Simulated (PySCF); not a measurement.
B(H)(Me)(SMe), SMILES CBSC (C2H7BS), PBE0/def2-SVP optimised geometry.

```
11

B      0.85    -0.12     0.00
H      2.06    -0.12     0.00
C     -0.02    -1.43     0.00
H     -0.69    -1.46     0.88
H      0.58    -2.34     0.00
H     -0.69    -1.46    -0.88
S      0.19     1.53     0.00
C     -1.62     1.34     0.00
H     -1.96     0.80    -0.90
H     -2.06     2.34     0.00
H     -1.96     0.80     0.90
```

Density from PBE0/def2-TZVP (PySCF 2.14.0) at that geometry.

Minimum of the electron density along straight lines between bonded atoms, close to the bond critical point (lines longer than 1.1 times the sum of covalent radii, or with two minima, are not listed):

```json
[
 {"bond": "B1–H2", "length / Å": "1.210", "ρ at the minimum / e bohr⁻³": "0.180", "∇²ρ there / e bohr⁻⁵": "-0.37", "position (fraction from the first atom)": "0.44"},
 {"bond": "B1–C3", "length / Å": "1.569", "ρ at the minimum / e bohr⁻³": "0.186", "∇²ρ there / e bohr⁻⁵": "-0.29", "position (fraction from the first atom)": "0.33"},
 {"bond": "C3–H4", "length / Å": "1.104", "ρ at the minimum / e bohr⁻³": "0.263", "∇²ρ there / e bohr⁻⁵": "-0.85", "position (fraction from the first atom)": "0.64"},
 {"bond": "C3–H5", "length / Å": "1.099", "ρ at the minimum / e bohr⁻³": "0.270", "∇²ρ there / e bohr⁻⁵": "-0.90", "position (fraction from the first atom)": "0.64"},
 {"bond": "C3–H6", "length / Å": "1.104", "ρ at the minimum / e bohr⁻³": "0.263", "∇²ρ there / e bohr⁻⁵": "-0.85", "position (fraction from the first atom)": "0.64"},
 {"bond": "B1–S7", "length / Å": "1.776", "ρ at the minimum / e bohr⁻³": "0.159", "∇²ρ there / e bohr⁻⁵": "-0.13", "position (fraction from the first atom)": "0.30"},
 {"bond": "S7–C8", "length / Å": "1.816", "ρ at the minimum / e bohr⁻³": "0.181", "∇²ρ there / e bohr⁻⁵": "-0.31", "position (fraction from the first atom)": "0.53"},
 {"bond": "C8–H9", "length / Å": "1.099", "ρ at the minimum / e bohr⁻³": "0.274", "∇²ρ there / e bohr⁻⁵": "-0.93", "position (fraction from the first atom)": "0.65"},
 {"bond": "C8–H10", "length / Å": "1.098", "ρ at the minimum / e bohr⁻³": "0.275", "∇²ρ there / e bohr⁻⁵": "-0.94", "position (fraction from the first atom)": "0.65"},
 {"bond": "C8–H11", "length / Å": "1.099", "ρ at the minimum / e bohr⁻³": "0.274", "∇²ρ there / e bohr⁻⁵": "-0.93", "position (fraction from the first atom)": "0.65"}
]
```
